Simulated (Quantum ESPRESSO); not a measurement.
## Input and output of a self-consistent single point for Pd (Fm-3m, 1 atom in the cell) (Quantum ESPRESSO)

Method of the run: PBE, SSSP 1.1.2 precision (PBE) pseudopotentials (plane waves; Quantum ESPRESSO).

The input file:

```fortran
&CONTROL
    calculation = 'scf'
    prefix = 'pd'
    outdir = './out'
    pseudo_dir = './'
    tprnfor = .true.
    tstress = .true.
/
&SYSTEM
    ibrav = 0
    nat = 1
    ntyp = 1
    ecutwfc = 75
    occupations = 'smearing'
    smearing = 'fd'
    degauss = 0.0073499
/
&ELECTRONS
    conv_thr = 1.0d-9
    mixing_beta = 0.4
/
ATOMIC_SPECIES
Pd   106.4200  Pd_ONCV_PBE-1.0.oncvpsp.upf
ATOMIC_POSITIONS {crystal}
Pd    0.00000000    0.00000000    0.00000000
K_POINTS {automatic}
10 10 10  0 0 0
CELL_PARAMETERS {angstrom}
   0.00000000     1.95083500     1.95083500
   1.95083500     0.00000000     1.95083500
   1.95083500     1.95083500     0.00000000
```

Output (repeated stretches shortened):

```
     Message from routine setup:
     using ibrav=0 with symmetry is DISCOURAGED, use correct ibrav instead
     G-vector sticks info
     --------------------
     sticks:   dense  smooth     PW     G-vecs:    dense   smooth      PW
     Sum         559     559    187                 8801     8801    1591

     bravais-lattice index     =            0
     lattice parameter (alat)  =       5.2136  a.u.
     unit-cell volume          =     100.2047 (a.u.)^3
     number of atoms/cell      =            1
     number of atomic types    =            1
     number of electrons       =        18.00
     number of Kohn-Sham states=           13
     kinetic-energy cutoff     =      75.0000  Ry
     charge density cutoff     =     300.0000  Ry
     scf convergence threshold =      1.0E-09
     mixing beta               =       0.4000
     number of iterations used =            8  plain     mixing
     Exchange-correlation= PBE
                           (   1   4   3   4   0   0   0)

     crystal axes: (cart. coord. in units of alat)
               a(1) = (   0.000000   0.707107   0.707107 )
               a(2) = (   0.707107   0.000000   0.707107 )
               a(3) = (   0.707107   0.707107   0.000000 )

     reciprocal axes: (cart. coord. in units 2 pi/alat)
               b(1) = ( -0.707107  0.707107  0.707107 )
               b(2) = (  0.707107 -0.707107  0.707107 )
               b(3) = (  0.707107  0.707107 -0.707107 )

     ./Pd_ONCV_PBE-1.0.oncvpsp.upf
     Pseudo is Norm-conserving, Zval = 18.0
     Using radial grid of 1410 points,  6 beta functions with:

     atomic species   valence    mass     pseudopotential
     Pd               18.00   106.42000     Pd( 1.00)

     48 Sym. Ops., with inversion, found

   Cartesian axes

     site n.     atom                  positions (alat units)
         1        Pd     tau(   1) = (   0.0000000   0.0000000   0.0000000  )

     number of k points=    47  Fermi-Dirac smearing, width (Ry)=  0.0073
                       cart. coord. in units 2pi/alat
        k(    1) = (   0.0000000   0.0000000   0.0000000), wk =   0.0020000
        k(    2) = (   0.0707107   0.0707107  -0.0707107), wk =   0.0160000
        k(    3) = (   0.1414214   0.1414214  -0.1414214), wk =   0.0160000
   [... 44 lines left out ...]

     Dense  grid:     8801 G-vectors     FFT dimensions: (  30,  30,  30)

     Initial potential from superposition of free atoms

     starting charge      17.9996, renormalised to      18.0000

     Self-consistent Calculation

     iteration #  1     ecut=    75.00 Ry     beta= 0.40
     Davidson diagonalization with overlap
     ethr =  1.00E-02,  avg # of iterations =  3.8

     Threshold (ethr) on eigenvalues was too large:
     Diagonalizing with lowered threshold

     Davidson diagonalization with overlap
     ethr =  8.24E-05,  avg # of iterations =  2.3

     total energy              =    -253.20716212 Ry
     estimated scf accuracy    <       0.01431629 Ry

     iteration #  2     ecut=    75.00 Ry     beta= 0.40
     Davidson diagonalization with overlap
     ethr =  7.95E-05,  avg # of iterations =  2.0

     total energy              =    -253.20931435 Ry
     estimated scf accuracy    <       0.00088088 Ry

     iteration #  3     ecut=    75.00 Ry     beta= 0.40
     Davidson diagonalization with overlap
     ethr =  4.89E-06,  avg # of iterations =  1.5

     total energy              =    -253.20923011 Ry
     estimated scf accuracy    <       0.00026578 Ry

   [... 3 blocks of this kind left out ...]

     iteration #  7     ecut=    75.00 Ry     beta= 0.40
     Davidson diagonalization with overlap
     ethr =  1.45E-09,  avg # of iterations =  1.0

     total energy              =    -253.20925244 Ry
     estimated scf accuracy    <       0.00000006 Ry

     iteration #  8     ecut=    75.00 Ry     beta= 0.40
     Davidson diagonalization with overlap
     ethr =  3.57E-10,  avg # of iterations =  2.0

     End of self-consistent calculation

          k = 0.0000 0.0000 0.0000 (  1067 PWs)   bands (ev):

   -64.2477 -29.7416 -29.7416 -29.7416  12.8329  17.1197  17.1197  17.1197
    18.7133  18.7133  37.3763  42.0788  42.0788

          k = 0.0707 0.0707-0.0707 (  1097 PWs)   bands (ev):

   -64.2427 -29.7805 -29.7471 -29.7471  13.1886  17.0035  17.2369  17.2369
    18.6630  18.6630  37.6766  40.0457  42.4512

   [... 45 blocks of this kind left out ...]

     the Fermi energy is    19.9655 ev

!    total energy              =    -253.20925245 Ry
     estimated scf accuracy    <          9.2E-10 Ry
     smearing contrib. (-TS)   =      -0.00409617 Ry
     internal energy E=F+TS    =    -253.20515629 Ry

     The total energy is F=E-TS. E is the sum of the following terms:
     one-electron contribution =     -76.32529573 Ry
     hartree contribution      =      49.42720727 Ry
     xc contribution           =     -24.83173393 Ry
     ewald contribution        =    -201.47533390 Ry

     convergence has been achieved in   8 iterations

     Forces acting on atoms (cartesian axes, Ry/au):

     atom    1 type  1   force =     0.00000000    0.00000000    0.00000000

     Total force =     0.000000     Total SCF correction =     0.000000

          total   stress  (Ry/bohr**3)                   (kbar)     P=       57.95
   0.00039393  -0.00000000  -0.00000000           57.95       -0.00       -0.00
  -0.00000000   0.00039393  -0.00000000           -0.00       57.95       -0.00
  -0.00000000  -0.00000000   0.00039393           -0.00       -0.00       57.95

   JOB DONE.
```

The run converged in 8 iterations.

The starting cell has typed, rounded lattice constants, without a prior relaxation at this level. Its lattice was rescaled by up to half a per cent. Spin polarisation is off. With a pressure of about 6 GPa the cell is away from its equilibrium volume at this level.
